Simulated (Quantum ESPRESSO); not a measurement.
Field gradients of Cs₂NaScI₆ from the PAW reconstruction of the field gradient on a scalar-relativistic PBE ground state (a modified build of Quantum ESPRESSO, JTH datasets). The input of pw.x:

```
&CONTROL
  calculation = 'scf'
  prefix = 'x'
  pseudo_dir = './pseudo'
  outdir = './out'
  tprnfor = .true.
/
&SYSTEM
  ibrav = 0
  nat = 10
  ntyp = 4
  ecutwfc = 60
  ecutrho = 240
  occupations = 'fixed'
  nbnd = 44
/
&ELECTRONS
  conv_thr = 1e-11
/
ATOMIC_SPECIES
Cs 132.905 Cs.GGA_PBE-JTH.UPF
Na 22.990 Na.GGA_PBE-JTH.UPF
Sc 44.956 Sc.GGA_PBE-JTH.UPF
I 126.904 I.GGA_PBE-JTH.UPF
CELL_PARAMETERS angstrom
    0.000000000000     6.013030000000     6.013030000000
    6.013030000000     0.000000000000     6.013030000000
    6.013030000000     6.013030000000     0.000000000000
ATOMIC_POSITIONS crystal
Cs     0.750000000000     0.750000000000     0.750000000000
Cs     0.250000000000     0.250000000000     0.250000000000
Na     0.500000000000     0.500000000000     0.500000000000
Sc     0.000000000000     0.000000000000    -0.000000000000
I      0.759630000000     0.240370000000     0.240370000000
I      0.240370000000     0.759630000000     0.759630000000
I      0.240370000000     0.759630000000     0.240370000000
I      0.759630000000     0.240370000000     0.759630000000
I      0.240370000000     0.240370000000     0.759630000000
I      0.759630000000     0.759630000000     0.240370000000
K_POINTS automatic
4 4 4 0 0 0
```
The cell comes from the Materials Project (a computed structure). It is Cs2NaScI6 in Fm-3m; whether this form has been observed was not checked. Stability against distortions was not tested. The run has no spin polarisation.

Vzz is the sum of three terms, each taken along its main axis: the smooth valence density, the ions (nucleus and frozen core) with the augmentation charges of all other spheres, and the all-electron minus smooth density in the atom's own sphere. The split hangs on the datasets.  Cores are frozen. I had no test against all-electron runs. Spin–orbit coupling is left out, a limit on I.

| site | smooth valence density | ions and other spheres | own sphere | Vzz (a.u.) |
|---|---|---|---|---|
| I (atoms 5, 6, 7, 8, 9, 10) | -0.102 | 0.125 | ___ | ___ |

Task: Some entries are withheld; supply them.

Result: 
- I (atoms 5, 6, 7, 8, 9, 10), own sphere: 2.249
- I (atoms 5, 6, 7, 8, 9, 10), Vzz (a.u.): 2.272
